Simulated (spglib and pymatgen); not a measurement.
## Zr2Al3Zn: a form to analyse

Space group R-3m, hexagonal axes (No. 166); a = b = 5.306 Å, c = 12.742 Å, α = β = 90.00°, γ = 120.00°

```
atom  site  symmetry       x       y       z
----  ----  --------  ------  ------  ------
Zr      6c        3m  0.0000  0.0000  0.3755
Al      9d      .2/m  0.5000  0.5000  0.5000
Zn      3a       -3m  0.0000  0.0000  0.0000
```

Task: Which reflections appear in the electron diffraction pattern down [110]?

Result: one of each Friedel pair, out to 0.71 1/Å (kinematic intensities, thin crystal, no double diffraction; above 0.5 % of the strongest):

```json
[
 {"hkl": "1 -1 -1", "g (1/Å)": "0.231", "d (Å)": "4.323", "I (%)": "5.6"},
 {"hkl": "003", "g (1/Å)": "0.235", "d (Å)": "4.247", "I (%)": "13"},
 {"hkl": "1 -1 2", "g (1/Å)": "0.268", "d (Å)": "3.727", "I (%)": "0.7"},
 {"hkl": "1 -1 -4", "g (1/Å)": "0.382", "d (Å)": "2.618", "I (%)": "68"},
 {"hkl": "2 -2 1", "g (1/Å)": "0.442", "d (Å)": "2.261", "I (%)": "66"},
 {"hkl": "1 -1 5", "g (1/Å)": "0.449", "d (Å)": "2.229", "I (%)": "100"},
 {"hkl": "2 -2 -2", "g (1/Å)": "0.463", "d (Å)": "2.161", "I (%)": "57"},
 {"hkl": "006", "g (1/Å)": "0.471", "d (Å)": "2.124", "I (%)": "52"},
 {"hkl": "2 -2 -5", "g (1/Å)": "0.586", "d (Å)": "1.707", "I (%)": "8.1"},
 {"hkl": "1 -1 -7", "g (1/Å)": "0.591", "d (Å)": "1.692", "I (%)": "0.6"},
 {"hkl": "3 -3 0", "g (1/Å)": "0.653", "d (Å)": "1.532", "I (%)": "38"},
 {"hkl": "1 -1 8", "g (1/Å)": "0.664", "d (Å)": "1.505", "I (%)": "37"},
 {"hkl": "3 -3 3", "g (1/Å)": "0.694", "d (Å)": "1.441", "I (%)": "39"},
 {"hkl": "3 -3 -3", "g (1/Å)": "0.694", "d (Å)": "1.441", "I (%)": "39"},
 {"hkl": "2 -2 7", "g (1/Å)": "0.701", "d (Å)": "1.427", "I (%)": "19"},
 {"hkl": "009", "g (1/Å)": "0.706", "d (Å)": "1.416", "I (%)": "20"}
]
```

Structure: Materials Project mp-1215442, relaxed with DFT. (spglib and pymatgen; tolerance 0.01 Å.)
